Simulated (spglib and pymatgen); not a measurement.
Space group Fm-3m (No. 225); a = 12.515 Å, b = 12.515 Å, c = 12.515 Å, α = 90.00°, β = 90.00°, γ = 90.00°

```json
[
 {"atom": "Cs", "site": "8c", "symmetry": "-43m", "x": "0.2500", "y": "0.2500", "z": "0.2500"},
 {"atom": "Na", "site": "4b", "symmetry": "m-3m", "x": "0.5000", "y": "0.5000", "z": "0.5000"},
 {"atom": "Bi", "site": "4a", "symmetry": "m-3m", "x": "0.0000", "y": "0.0000", "z": "0.0000"},
 {"atom": "I", "site": "24e", "symmetry": "4m.m", "x": "0.0000", "y": "0.0000", "z": "0.2467"}
]
```

Q: Describe the stacking of atomic layers parallel to (211) and the surface mesh of an ideal cut.

A: Surface mesh 8.849 Å × 21.676 Å, angle 90.0°, area 191.82 Å². The stacking repeats (up to a lateral shift) every 2.555 Å. Layers (atoms within 0.1 Å grouped), per mesh:

```tsv
layer	height (Å)	atoms	formal charge	gap to next (Å)
1	0.02	I4	-4	1.28
2	1.29	I2 Cs2 Bi Na	+4	1.28
```

With formal charges Cs +1, Na +1, Bi +3, I -1: every repeat unit of whole layers carries a dipole, Tasker type III (polar); the ideal cut needs charge compensation.

The structure is the DFT-relaxed one (GGA, GGA+U or r2SCAN) of Materials Project entry mp-1112659. Analysis: spglib and pymatgen, 0.01 Å.
